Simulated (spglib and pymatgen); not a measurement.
Simulated powder pattern, Cu Kα1, λ = 1.54056 Å (kinematic, ideal powder, no thermal factors, no anomalous dispersion; the 14 strongest lines at most, above 1 %, up to 2θ = 90°):

| 2θ (°) | I/Imax (%) |
|---|---|
| 17.87 | 24 |
| 24.76 | 9.1 |
| 27.07 | 100 |
| 30.36 | 97 |
| 36.20 | 9.6 |
| 41.12 | 47 |
| 45.66 | 23 |
| 51.96 | 21 |
| 53.94 | 16 |
| 63.16 | 20 |
| 64.87 | 18 |
| 70.00 | 11 |
| 73.24 | 13 |
| 89.19 | 8.0 |

**Question.** Which structure gives this pattern?
(A) K3MnCrO8, R3m, hexagonal axes (No. 160), a = b = 5.8835 Å, c = 21.5588 Å, α = β = 90.00°, γ = 120.00°
(B) KMnSn3O8, P1 (No. 1), a = 3.2001 Å, b = 7.4121 Å, c = 7.5268 Å, α = 87.58°, β = 79.73°, γ = 78.59°
(C) Mn2Cr3FeO8, R-3m, hexagonal axes (No. 166), a = b = 6.0998 Å, c = 14.8971 Å, α = β = 90.00°, γ = 120.00°

**Answer.** A, K3MnCrO8, R3m, hexagonal axes (No. 160), a = b = 5.8835 Å, c = 21.5588 Å, α = β = 90.00°, γ = 120.00°

Other candidates: KMnSn3O8, DFT-relaxed, Materials Project mp-1298569; Mn2Cr3FeO8, DFT-relaxed, Materials Project mp-1222018.

Coordinates from mp-757140 of the Materials Project (computed, not measured). Analysis: spglib and pymatgen, 0.01 Å.
